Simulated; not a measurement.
## A single-molecule junction: pyridine-2,5-diyl with selenolate ends, between Au (111) faces with adatoms

Where do the molecule's levels lie against the Fermi level, and what passes?

Calculated with an electronic-structure code; DFT PBE, plane waves, PAW; relaxation of a junction, electrodes held but for their tips, in the first sound run; inputs show where later runs differ.

**1. Set-up**

The cell holds 58 atoms: 47 Au, 2 Se, 5 C, 1 N and 3 H. Cell: a = 8.825 Å, b = 8.825 Å, c = 22.362 Å, α = 90.0°, β = 90.0°, γ = 60.0°. Electrodes: Au (111) 3x3 face with an adatom; the apex atoms were set 8.288 Å apart; the free molecule is [SeH]c1ccc([SeH])nc1. Regions: lower lead, 28 atoms (28 Au); bridge, 11 atoms (2 Se, 5 C, 1 N and 3 H); upper lead, 19 atoms (19 Au). The structure is stacked along c, and the current runs across the ab planes.

**2. Relaxation of the scattering region**

The bridge and the electrodes' tips relax, while 45 atoms stay at the lead's spacing, so that the ends still repeat as a lead.

The input, input.yaml:

```yaml
crystal:
  lattice:
    - [8.8246926292, 0.0, 0.0]
    - [4.4123463146, 7.6424079975, 0.0]
    - [0.0, 0.0, 22.3624970519]
  atoms:
    - { symbol: Au, position: [0.833333333, 0.833333333, 0.0] }
    - { symbol: Au, position: [0.833333333, 0.166666667, 0.0] }
    - { symbol: Au, position: [0.833333333, 0.5, 0.0] }
    - { symbol: Au, position: [0.166666667, 0.833333333, 0.0] }
    - { symbol: Au, position: [0.166666667, 0.166666667, 0.0] }
    - { symbol: Au, position: [0.166666667, 0.5, 0.0] }
    - { symbol: Au, position: [0.5, 0.833333333, 0.0] }
    - { symbol: Au, position: [0.5, 0.166666667, 0.0] }
    - { symbol: Au, position: [0.5, 0.5, 0.0] }
    - { symbol: Au, position: [0.944444444, 0.944444444, 0.107402009] }
    - { symbol: Au, position: [0.944444444, 0.277777778, 0.107402009] }
    - { symbol: Au, position: [0.944444444, 0.611111111, 0.107402009] }
    - { symbol: Au, position: [0.277777778, 0.944444444, 0.107402009] }
    - { symbol: Au, position: [0.277777778, 0.277777778, 0.107402009] }
    - { symbol: Au, position: [0.277777778, 0.611111111, 0.107402009] }
    - { symbol: Au, position: [0.611111111, 0.944444444, 0.107402009] }
    - { symbol: Au, position: [0.611111111, 0.277777778, 0.107402009] }
    - { symbol: Au, position: [0.611111111, 0.611111111, 0.107402009] }
    - { symbol: Au, position: [0.055555556, 0.055555556, 0.214804019] }
    - { symbol: Au, position: [0.055555556, 0.388888889, 0.214804019] }
    - { symbol: Au, position: [0.055555556, 0.722222222, 0.214804019] }
    - { symbol: Au, position: [0.388888889, 0.055555556, 0.214804019] }
    - { symbol: Au, position: [0.388888889, 0.388888889, 0.214804019] }
    - { symbol: Au, position: [0.388888889, 0.722222222, 0.214804019] }
    - { symbol: Au, position: [0.722222222, 0.055555556, 0.214804019] }
    - { symbol: Au, position: [0.722222222, 0.388888889, 0.214804019] }
    - { symbol: Au, position: [0.722222222, 0.722222222, 0.214804019] }
    - { symbol: Au, position: [0.5, 0.5, 0.314687888] }
    - { symbol: Se, position: [0.582453311, 0.24727023, 0.381348232] }
    - { symbol: C, position: [0.537633378, 0.393333839, 0.450248568] }
    - { symbol: C, position: [0.670920339, 0.415016677, 0.475062495] }
    - { symbol: C, position: [0.636515622, 0.521774349, 0.525188588] }
    - { symbol: C, position: [0.468386904, 0.605636166, 0.549844315] }
    - { symbol: "N", position: [0.34047312, 0.582812082, 0.525014375] }
    - { symbol: C, position: [0.37120213, 0.479429212, 0.476198278] }
    - { symbol: Se, position: [0.417012554, 0.752872995, 0.618668012] }
    - { symbol: H, position: [0.800608659, 0.349505577, 0.455608238] }
    - { symbol: H, position: [0.739225065, 0.539040657, 0.544616953] }
    - { symbol: H, position: [0.266296572, 0.464339455, 0.45763113] }
    - { symbol: Au, position: [0.5, 0.5, 0.685312112] }
    - { symbol: Au, position: [0.277777778, 0.277777778, 0.785195981] }
    - { symbol: Au, position: [0.277777778, 0.611111111, 0.785195981] }
    - { symbol: Au, position: [0.277777778, 0.944444444, 0.785195981] }
    - { symbol: Au, position: [0.611111111, 0.277777778, 0.785195981] }
    - { symbol: Au, position: [0.611111111, 0.611111111, 0.785195981] }
    - { symbol: Au, position: [0.611111111, 0.944444444, 0.785195981] }
    - { symbol: Au, position: [0.944444444, 0.277777778, 0.785195981] }
    - { symbol: Au, position: [0.944444444, 0.611111111, 0.785195981] }
    - { symbol: Au, position: [0.944444444, 0.944444444, 0.785195981] }
    - { symbol: Au, position: [0.388888889, 0.388888889, 0.892597991] }
    - { symbol: Au, position: [0.388888889, 0.722222222, 0.892597991] }
    - { symbol: Au, position: [0.388888889, 0.055555556, 0.892597991] }
    - { symbol: Au, position: [0.722222222, 0.388888889, 0.892597991] }
    - { symbol: Au, position: [0.722222222, 0.722222222, 0.892597991] }
    - { symbol: Au, position: [0.722222222, 0.055555556, 0.892597991] }
    - { symbol: Au, position: [0.055555556, 0.388888889, 0.892597991] }
    - { symbol: Au, position: [0.055555556, 0.722222222, 0.892597991] }
    - { symbol: Au, position: [0.055555556, 0.055555556, 0.892597991] }
kpoints:
  mp_grid: { grid: [2, 2, 1] }
scf:
  occupations: { method: fermi_dirac, width: 0.1 }
hamiltonian:
  xc: pbe
relax:
  constraints:
    - { sites: [0, 1, 2, 3, 4, 5, 6, 7, 8, 9, 10, 11, 12, 13, 14, 15, 16, 17, 18, 19, 20, 21, 22, 23, 24, 25, 26, 40, 41, 42, 43, 44, 45, 46, 47, 48, 49, 50, 51, 52, 53, 54, 55, 56, 57] }
  f_tol: 0.05
  max_steps: 35
```

Run with:

```
$ dft run input.yaml --threads 16 --pin off --max-ram 61440MiB --backend cuda --events-out ev --progress --plain --runs-dir out --max-vram 78GiB
```

Numbers of over 12 decimals in the logs are rounded to 6 here.

The log of the run:

```text
Engine: dft, aarch64-unknown-linux-gnu
Pseudopotentials: kind: paw
Pseudopotential: Au, paw, valence charge 19, recommended cutoff 420 eV (normal), Au.paw
Pseudopotential: Se, paw, valence charge 16, recommended cutoff 420 eV (normal), Se.paw
Pseudopotential: C, paw, valence charge 4, recommended cutoff 420 eV (normal), C.paw
Pseudopotential: N, paw, valence charge 5, recommended cutoff 420 eV (normal), N.paw
Pseudopotential: H, paw, valence charge 1, recommended cutoff 420 eV (normal), H.paw
Functional definition: PBE
  parameter kappa = 0.804
  parameter beta = 0.066725
  exchange = pbe_x(kappa = kappa, mu = beta*pi^2/3)
  correlation = pbe_c(beta = beta)
device memory: the entry about to start is reckoned to put 17.5 GiB on a device that reports 112.6 GiB free (of which the cap on the GPU budget leaves the run 78.0 GiB)
GPU FFT provider: cuFFT
GPU libraries: cuBLAS 13.8.1, cuFFT 12.4.0, cuSOLVER 12.3.2
GPU matrix products: emulated (plane waves: as basis.precision tells), large ones in fixed point in workspaces of 1.00 GiB
Crystal: 58 atoms, lattice volume = 1508.169 Å³
Basis set: ecut = 420 eV, 29481 PW (Γ), exchange–correlation on 120×120×300 points (8 copies of the dense FFT grid, shifted against one another)
Bands: 572, of which v1, the nominal top of the filled ones, is band 477 counted from 1 (476 counted from 0)
Symmetry: 1 space group operations
Space group: P1 (ITA 1), of the structure as read, at distance tolerance 1.1e-4 Å
k-points: 4
Non-local potential: Au, projectors of the file, l = 0: 3, l = 1: 2, l = 2: 2, l = 3: 1
Non-local potential: Se, projectors of the file, l = 0: 2, l = 1: 2, l = 2: 3, l = 3: 1
Non-local potential: C, projectors of the file, l = 0: 2, l = 1: 2, l = 2: 1
Non-local potential: N, projectors of the file, l = 0: 2, l = 1: 2, l = 2: 1
Non-local potential: H, projectors of the file, l = 0: 2, l = 1: 1
PAW form: soft (Blöchl's): semilocal exchange-correlation on the pseudo side does not see the compensation charge
PAW one-centre angular grid: Au, 590 points (default); XC on 64 Gauss nodes
PAW one-centre angular grid: Se, 590 points (default); XC on 64 Gauss nodes
PAW one-centre angular grid: C, 110 points (default); XC on 64 Gauss nodes
PAW one-centre angular grid: N, 110 points (default); XC on 64 Gauss nodes
PAW one-centre angular grid: H, 110 points (default); XC on 64 Gauss nodes
Initial density: superposition of atomic densities (neutral atoms: chi_scale 0, normalization atom), corrected by the library's trained network
Initial wavefunctions: pseudopotential atomic-orbital guess
GPU buffer pool allocated for 540000 grid points (all kernels)
GPU transforms: local potential and band sums: pruned to the plane-wave sphere, on 60×60×150
Functional: x = pbe(κ = 0.804, μ = 0.219515), c = pbe(β = 0.066725)
SCF iter   1: F=—  HF=-630633.368042 eV  |F-HF|=—  |Δ(HF+E_count)|=         —  Δρ=4.40e-3  dr2=5.00e0  ethr=1.77e-3  ⟨swp⟩=6.0  Hψ=8593  notcnv=0  defer=123
preconditioner: auto → LDOS  [metal: Δε(μ)=0.042 eV  Ē_g=8.968 eV  σ=0.100 eV  W_gap=0.10  n_scr=412 (ndim 8)  ℏωp=22.6 eV  f_vac=0.332  D(μ)=33.80/eV (n_scr^D=212)  β→1.0]
SCF iter   2: F=—  HF=-630633.198289 eV  |F-HF|=—  |Δ(HF+E_count)|=   1.70e-1  Δρ=4.49e-3  dr2=5.85e-1  ethr=5.24e-4  ⟨swp⟩=2.0  Hψ=3810  notcnv=0  defer=256
SCF iter   3: F=—  HF=-630633.102451 eV  |F-HF|=—  |Δ(HF+E_count)|=   9.58e-2  Δρ=1.29e-3  dr2=1.04e-1  ethr=6.14e-5  ⟨swp⟩=2.5  Hψ=3703  notcnv=0  defer=251
SCF iter   4: F=—  HF=-630633.100736 eV  |F-HF|=—  |Δ(HF+E_count)|=   1.72e-3  Δρ=4.12e-4  dr2=1.51e-2  ethr=1.09e-5  ⟨swp⟩=2.0  Hψ=3274  notcnv=0  defer=250
SCF iter   5: F=—  HF=-630633.105765 eV  |F-HF|=—  |Δ(HF+E_count)|=   5.03e-3  Δρ=1.84e-4  dr2=1.79e-3  ethr=1.58e-6  ⟨swp⟩=2.0  Hψ=3125  notcnv=0  defer=250
SCF iter   6: F=—  HF=-630633.105572 eV  |F-HF|=—  |Δ(HF+E_count)|=   1.94e-4  Δρ=6.62e-5  dr2=2.77e-4  ethr=1.88e-7  ⟨swp⟩=2.0  Hψ=3251  notcnv=0  defer=250
SCF iter   7: F=-630633.105503 eV  HF=-630633.105540 eV  |F-HF|=3.76e-5  |Δ(HF+E_count)|=   3.17e-5  Δρ=2.61e-5  dr2=4.22e-5  ethr=6.56e-9  ⟨swp⟩=2.2  Hψ=7398  notcnv=0
SCF 1 converged in 7 iterations: F = -630633.105503 eV  dr2 = 4.22e-5
  greatest PAW one-centre occupation: 1.000 electrons in one spin orbital (limit 2), on the Au atom at site 23 (counted from 0), in its partial waves of l = 0
relax step   1: F+E_penalty+E_count = -630633.10550254 eV  Δ(F+E_penalty+E_count) = +0.000e0 eV  max|allowed force component| = 1.457e0 eV/Å  Δτ_max = 0.0000 Å  (7 SCF iters, dr2 threshold 6.25e-5 eV, accepted)
device memory: the entry about to start is reckoned to put 16.5 GiB (of the 17.5 GiB reckoned in all, the device holds 1.0 GiB already) on a device that reports 111.5 GiB free (of which the cap on the GPU budget leaves the run 77.0 GiB)
GPU FFT provider: cuFFT
GPU libraries: cuBLAS 13.8.1, cuFFT 12.4.0, cuSOLVER 12.3.2
GPU matrix products: emulated (plane waves: as basis.precision tells), large ones in fixed point in workspaces of 1.00 GiB
Initial density: handed on by an earlier stage of this run
Initial wavefunctions: those handed on with the density
GPU buffer pool allocated for 540000 grid points (all kernels)
GPU transforms: local potential and band sums: pruned to the plane-wave sphere, on 60×60×150
iter 1 solved again at ethr=3.52e-5 eV; its pass at ethr=3.10e-3 eV (dr2=3.35e-1 eV) is discarded
SCF iter   1: F=—  HF=-630633.257821 eV  |F-HF|=—  |Δ(HF+E_count)|=         —  Δρ=4.76e-3  dr2=2.86e-1  ethr=3.52e-5  ⟨swp⟩=2.0  Hψ=8322  notcnv=0  defer=261
preconditioner: auto → LDOS  [metal: Δε(μ)=0.135 eV  Ē_g=9.084 eV  σ=0.100 eV  W_gap=0.30  n_scr=412 (ndim 8)  ℏωp=22.6 eV  f_vac=0.336  D(μ)=29.25/eV (n_scr^D=174)  β→1.0]
SCF iter   2: F=—  HF=-630633.244136 eV  |F-HF|=—  |Δ(HF+E_count)|=   1.37e-2  Δρ=2.16e-3  dr2=1.08e-1  ethr=3.00e-5  ⟨swp⟩=3.0  Hψ=4136  notcnv=0  defer=261
SCF iter   3: F=—  HF=-630633.228238 eV  |F-HF|=—  |Δ(HF+E_count)|=   1.59e-2  Δρ=6.83e-4  dr2=1.12e-2  ethr=1.13e-5  ⟨swp⟩=3.0  Hψ=3919  notcnv=0  defer=261
SCF iter   4: F=—  HF=-630633.217285 eV  |F-HF|=—  |Δ(HF+E_count)|=   1.10e-2  Δρ=1.56e-4  dr2=4.49e-4  ethr=1.18e-6  ⟨swp⟩=3.0  Hψ=3567  notcnv=0  defer=264
SCF iter   5: F=—  HF=-630633.217169 eV  |F-HF|=—  |Δ(HF+E_count)|=   1.16e-4  Δρ=3.68e-5  dr2=3.77e-5  ethr=4.71e-8  ⟨swp⟩=3.0  Hψ=4405  notcnv=0  defer=264
SCF iter   6: F=-630633.217171 eV  HF=-630633.217173 eV  |F-HF|=2.67e-6  |Δ(HF+E_count)|=   4.65e-6  Δρ=1.42e-5  dr2=5.07e-6  ethr=3.95e-9  ⟨swp⟩=4.0  Hψ=6413  notcnv=0
SCF 2 converged in 6 iterations: F = -630633.217171 eV  dr2 = 5.07e-6
[...]
SCF converged after 7 iterations
Free energy (F): -630633.303503 eV
Harris-Foulkes:  -630633.303503 eV  (|F-HF|=1.73e-8)
Internal energy: -630632.351448 eV  (E = F + TS)
E sigma→0 (E₀):  -630632.827476 eV
Entropy (-TS):   -0.952055 eV (-16.415 meV/atom)
Fermi energy:    9.335793 eV
--- Per-component energies (eV) ---
  E_band       = -20178.934230
  E_kinetic    = 29240.013891
  E_local      = -722453.488862  (includes V_loc(G=0)·N_el)
  E_nonlocal   = 2496.120763
  E_hartree    = 350325.706119
  E_xc         = -11215.376089
  E_vxc        = -13488.905365  (∫ρ·V_xc dr)
  E_paw        = -460670.438657  (= ΣΔE_a)
  E_vpaw       = -16624.147240  (= ΣTr[D̂ρ^β])
  E_aug_tail   = 0.060363  (compensation charges beyond the density's cutoff)
  E_ewald      = 181645.051024
  E_smearing   = -0.952055  (= −TS)
  E_closure    = -0.000000  (closes the sum)
  Σ components = -630633.303503   (vs F -630633.303503, Δ=0.00e0)
--- Forces (eV/Å), atoms counted from 1 ---
  atom   1  Au    -0.00170330    -0.02677463    -0.01359151
  atom   2  Au     0.00248142     0.00376445    -0.00241073
  atom   3  Au     0.03943272    -0.00249670     0.00352381
  atom   4  Au    -0.00238408    -0.00380596     0.00151664
  atom   5  Au     0.00050739     0.02626531     0.01362907
  atom   6  Au    -0.03905433     0.00304382    -0.00260133
  atom   7  Au     0.00282430     0.00221791     0.00437700
  atom   8  Au    -0.00206510    -0.00260412    -0.00393579
  atom   9  Au    -0.00031763    -0.00002310     0.00039727
  atom  10  Au     0.00154445    -0.01204341    -0.24421684
  atom  11  Au    -0.07130963     0.02693193    -0.15462354
  atom  12  Au    -0.00094794     0.02770886    -0.20291045
  atom  13  Au    -0.00301082    -0.06455105    -0.19003236
  atom  14  Au     0.07260332     0.03298278    -0.15143132
  atom  15  Au     0.01503567    -0.00374860    -0.30763535
  atom  16  Au     0.00293727    -0.01619893    -0.23879719
  atom  17  Au     0.00330266     0.02595884    -0.28165717
  atom  18  Au    -0.01342347    -0.00524713    -0.31727481
  atom  19  Au    -0.00211551     0.00956544     0.08006512
  atom  20  Au    -0.00248054    -0.00600845     0.09382597
  atom  21  Au    -0.08538193     0.05449383     0.12672721
  atom  22  Au    -0.00134537     0.00418149     0.09205033
  atom  23  Au    -0.53036145    -0.22901507    -0.16882711
  atom  24  Au     0.04386338     0.29865751     0.31935733
  atom  25  Au     0.01263414    -0.16686518     0.06635401
  atom  26  Au     0.46069000    -0.15311915    -0.02823134
  atom  27  Au     0.06257778     0.04245983     0.14352302
  atom  28  Au    -0.00134696     0.00013426    -0.02063664
  atom  29  Se     0.00094004    -0.00427157     0.00205891
  atom  30  C     -0.00353242     0.00467588    -0.00175117
  atom  31  C      0.00817643    -0.00599340     0.00283964
  atom  32  C     -0.00410714    -0.02668091     0.00721467
  atom  33  C      0.03440389     0.02792843    -0.00527409
  atom  34  N     -0.01577060     0.01098998     0.02415778
  atom  35  C     -0.00977884    -0.01821146    -0.02163575
  atom  36  Se     0.00746428    -0.00227749     0.00096400
  atom  37  H     -0.00604699     0.00483706    -0.00094495
  atom  38  H     -0.00984457     0.00676883     0.00166851
  atom  39  H      0.01228622     0.00362949    -0.00718093
  atom  40  Au    -0.00367458    -0.00212309     0.01927204
[...]
atom  47  Au     0.08388891    -0.05474658    -0.12661949
  atom  48  Au     0.00334500     0.00553662    -0.09055943
  atom  49  Au     0.00170473    -0.00863949    -0.08139639
  atom  50  Au     0.01446412     0.00497828     0.31538511
  atom  51  Au    -0.00273627    -0.02595709     0.27945832
  atom  52  Au    -0.00241951     0.01607316     0.23791883
  atom  53  Au    -0.01485765     0.00472509     0.30756919
  atom  54  Au    -0.07318717    -0.03409158     0.14737442
  atom  55  Au     0.00311236     0.06406089     0.18949493
  atom  56  Au     0.00005059    -0.02678260     0.20205042
  atom  57  Au     0.07080327    -0.02652745     0.15273091
  atom  58  Au    -0.00171900     0.01204847     0.24373846
  max |Σ_I F_I| component: 4.21e-5 eV/Å
--- Relaxed structure (5 steps of the walk, 5 accepted, 0 SCFs on fresh bases) ---
  F+E_penalty+E_count = -630633.30350302 eV   max|allowed force component| = 3.440e-2 eV/Å
  atoms:
    - { symbol: Au, position: [0.833333333, 0.833333, 0.0] }
    - { symbol: Au, position: [0.833333, 0.166667, 0.0] }
    - { symbol: Au, position: [0.833333, 0.500000, 0.0] }
    - { symbol: Au, position: [0.166667, 0.833333, 0.0] }
    - { symbol: Au, position: [0.166667, 0.166667, 0.0] }
    - { symbol: Au, position: [0.166667, 0.500000, 0.0] }
    - { symbol: Au, position: [0.500000, 0.833333, 0.0] }
    - { symbol: Au, position: [0.500000, 0.166667, 0.0] }
    - { symbol: Au, position: [0.500000, 0.500000, 0.0] }
    - { symbol: Au, position: [0.944444444, 0.944444, 0.107402] }
    - { symbol: Au, position: [0.944444, 0.277777778, 0.107402] }
    - { symbol: Au, position: [0.944444, 0.611111111, 0.107402] }
    - { symbol: Au, position: [0.277778, 0.944444, 0.107402] }
    - { symbol: Au, position: [0.277778, 0.277777778, 0.107402] }
    - { symbol: Au, position: [0.277778, 0.611111111, 0.107402] }
    - { symbol: Au, position: [0.611111, 0.944444, 0.107402] }
    - { symbol: Au, position: [0.611111, 0.277777778, 0.107402] }
    - { symbol: Au, position: [0.611111111, 0.611111111, 0.107402] }
    - { symbol: Au, position: [0.055555556, 0.055556, 0.214804] }
    - { symbol: Au, position: [0.055556, 0.388889, 0.214804] }
    - { symbol: Au, position: [0.055556, 0.722222222, 0.214804] }
    - { symbol: Au, position: [0.388889, 0.055556, 0.214804] }
    - { symbol: Au, position: [0.388889, 0.388889, 0.214804] }
    - { symbol: Au, position: [0.388889, 0.722222222, 0.214804] }
    - { symbol: Au, position: [0.722222222, 0.055556, 0.214804] }
    - { symbol: Au, position: [0.722222, 0.388889, 0.214804] }
    - { symbol: Au, position: [0.722222, 0.722222222, 0.214804] }
    - { symbol: Au, position: [0.499664, 0.494989, 0.310598] }
    - { symbol: Se, position: [0.578187, 0.256858, 0.381107] }
    - { symbol: C, position: [0.543343, 0.396473, 0.450562] }
    - { symbol: C, position: [0.679342, 0.413063, 0.476244] }
    - { symbol: C, position: [0.644274, 0.516172, 0.526841] }
    - { symbol: C, position: [0.473524, 0.598899, 0.550256] }
    - { symbol: N, position: [0.342675, 0.584021, 0.526246] }
    - { symbol: C, position: [0.377151, 0.485359, 0.477503] }
    - { symbol: Se, position: [0.419719, 0.745146, 0.619907] }
    - { symbol: H, position: [0.809788, 0.346211, 0.456528] }
    - { symbol: H, position: [0.745708, 0.533040, 0.548273] }
    - { symbol: H, position: [0.268609, 0.474900, 0.458510] }
    - { symbol: Au, position: [0.499935, 0.505503, 0.689502] }
    - { symbol: Au, position: [0.277778, 0.277777778, 0.785196] }
    - { symbol: Au, position: [0.277778, 0.611111111, 0.785196] }
    - { symbol: Au, position: [0.277778, 0.944444, 0.785196] }
    - { symbol: Au, position: [0.611111, 0.277777778, 0.785196] }
    - { symbol: Au, position: [0.611111111, 0.611111111, 0.785196] }
    - { symbol: Au, position: [0.611111, 0.944444, 0.785196] }
    - { symbol: Au, position: [0.944444, 0.277777778, 0.785196] }
    - { symbol: Au, position: [0.944444, 0.611111111, 0.785196] }
    - { symbol: Au, position: [0.944444444, 0.944444, 0.785196] }
    - { symbol: Au, position: [0.388889, 0.388889, 0.892598] }
    - { symbol: Au, position: [0.388889, 0.722222222, 0.892598] }
    - { symbol: Au, position: [0.388889, 0.055556, 0.892598] }
    - { symbol: Au, position: [0.722222, 0.388889, 0.892598] }
    - { symbol: Au, position: [0.722222, 0.722222222, 0.892598] }
    - { symbol: Au, position: [0.722222222, 0.055556, 0.892598] }
    - { symbol: Au, position: [0.055556, 0.388889, 0.892598] }
    - { symbol: Au, position: [0.055556, 0.722222222, 0.892598] }
    - { symbol: Au, position: [0.055555556, 0.055556, 0.892598] }
```

Run time: 6.6 s. Hardware: 1 × NVIDIA GB200 with 16 threads of Arm Neoverse V2, shared host; peak memory 1.6 GiB.

This run has no spin polarisation although its electron count is odd.

Step by step:

| step | energy less that of the first step (eV) | largest force component (eV/Å) |
| --- | --- | --- |
| 1 | 0.0000 | 1.4571 |
| 2 | -0.1117 | 0.8985 |
| 3 | -0.1924 | 0.2349 |
| 4 | -0.1970 | 0.0794 |
| 5 | -0.1980 | 0.0344 |

The atoms that moved most (Å):

| atom | dx | dy | dz | length |
| --- | --- | --- | --- | --- |
| H39 | 0.067 | 0.081 | 0.020 | 0.107 |
| Au40 | 0.024 | 0.042 | 0.094 | 0.105 |
| Au28 | -0.025 | -0.038 | -0.091 | 0.102 |
| H38 | 0.031 | -0.046 | 0.082 | 0.099 |
| C35 | 0.079 | 0.045 | 0.029 | 0.095 |
| H37 | 0.066 | -0.025 | 0.021 | 0.074 |
| Se29 | 0.005 | 0.073 | -0.005 | 0.074 |
| C31 | 0.066 | -0.015 | 0.026 | 0.072 |

This step gave:

* energy at zero smearing: -630632.8275 eV

The largest force component on a free atom ends at 0.034 eV/Å, under the limit of 0.05. The apex atoms end 8.47 Å apart, and their nearest bridge atoms lie at 2.43 Å (Au–Se) and 2.43 Å (Au–Se).

[end of part 1 of 3]

[Logs are printed without paths, hosts, clocks, repeated set-up lines and the standing remarks that a program may print on its own settings, such as how far it seeks lower states.]

[Hosts, paths, dates, database ids (printed as entryN), source tags and the programs' standing remarks are cut or masked in the printed files.]
